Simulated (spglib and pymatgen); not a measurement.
**SmFe₂SiC in Cmcm**

Space group Cmcm (No. 63); a = 3.868 Å, b = 10.479 Å, c = 6.716 Å, α = 90.00°, β = 90.00°, γ = 90.00°

| atom | site | symmetry | x | y | z |
|---|---|---|---|---|---|
| Sm | 4c | m2m | 0.0000 | 0.5515 | 0.2500 |
| Fe | 8f | m.. | 0.0000 | 0.1660 | 0.5664 |
| Si | 4c | m2m | 0.0000 | 0.2710 | 0.2500 |
| C | 4a | 2/m.. | 0.0000 | 0.0000 | 0.0000 |

Generate every atomic position in the conventional cell.

20 atoms, in fractional coordinates:

| atom | x | y | z |
|---|---|---|---|
| Sm | 0.0000 | 0.4485 | 0.7500 |
| Sm | 0.0000 | 0.5515 | 0.2500 |
| Sm | 0.5000 | 0.0515 | 0.2500 |
| Sm | 0.5000 | 0.9485 | 0.7500 |
| Fe | 0.0000 | 0.1660 | 0.5664 |
| Fe | 0.0000 | 0.1660 | 0.9336 |
| Fe | 0.0000 | 0.8340 | 0.0664 |
| Fe | 0.0000 | 0.8340 | 0.4336 |
| Fe | 0.5000 | 0.3340 | 0.0664 |
| Fe | 0.5000 | 0.3340 | 0.4336 |
| Fe | 0.5000 | 0.6660 | 0.5664 |
| Fe | 0.5000 | 0.6660 | 0.9336 |
| Si | 0.0000 | 0.2710 | 0.2500 |
| Si | 0.0000 | 0.7290 | 0.7500 |
| Si | 0.5000 | 0.2290 | 0.7500 |
| Si | 0.5000 | 0.7710 | 0.2500 |
| C | 0.0000 | 0.0000 | 0.0000 |
| C | 0.0000 | 0.0000 | 0.5000 |
| C | 0.5000 | 0.5000 | 0.0000 |
| C | 0.5000 | 0.5000 | 0.5000 |

Coordinates from mp-1206795 of the Materials Project (computed, not measured). (spglib and pymatgen; tolerance 0.01 Å.)
